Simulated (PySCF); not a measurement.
H4Si2. Atoms are numbered in the order given.

```xyz
6

Si    -1.0774    -0.0670     0.0000
Si     1.0774     0.0670     0.0000
H     -1.8219     0.2774     1.2299
H     -1.8219     0.2774    -1.2299
H      1.8219    -0.2774    -1.2299
H      1.8219    -0.2774     1.2299
```
Charge 0, spin multiplicity 1.

Geometry optimised at B3LYP-D3(BJ)/def2-TZVP.

The numbers are results of TDA-LC-ωPBE/def2-TZVPD (PySCF), not measurements.

Vertical excitations.  State labels are in the subgroup C2h.

```csv
state,symmetry,energy (eV),λ (nm),f,main pairs
S1,Bu,4.21,295,0.480,HOMO→LUMO 92 %
S2,Bg,4.47,278,0.000,HOMO→LUMO+3 97 %
S3,Ag,5.59,222,0.000,HOMO−1→LUMO 83 %
S4,Bu,5.62,221,0.086,"HOMO→LUMO+2 79 %, HOMO→LUMO+4 16 %"
S5,Ag,5.71,217,0.000,"HOMO→LUMO+1 65 %, HOMO−1→LUMO 13 %, HOMO→LUMO+6 11 %"
S6,Bu,6.40,194,0.424,"HOMO→LUMO+4 73 %, HOMO→LUMO+2 15 %"
S7,Au,6.79,183,0.164,HOMO→LUMO+5 83 %
S8,Bg,6.94,179,0.000,HOMO−2→LUMO 96 %
S9,Ag,7.02,177,0.000,"HOMO→LUMO+6 71 %, HOMO→LUMO+9 14 %"
S10,Ag,7.46,166,0.000,"HOMO→LUMO+9 71 %, HOMO→LUMO+1 16 %"
T1,Bu,1.33,930,0,HOMO→LUMO 96 %
T2,Bg,3.86,321,0,HOMO→LUMO+3 96 %
T3,Ag,4.64,267,0,"HOMO→LUMO+1 32 %, HOMO→LUMO+6 29 %, HOMO−1→LUMO 23 %, HOMO→LUMO+9 6 %"
T4,Ag,5.31,233,0,"HOMO−1→LUMO 73 %, HOMO→LUMO+1 15 %"
```
Triplets are in the Tamm–Dancoff approximation.
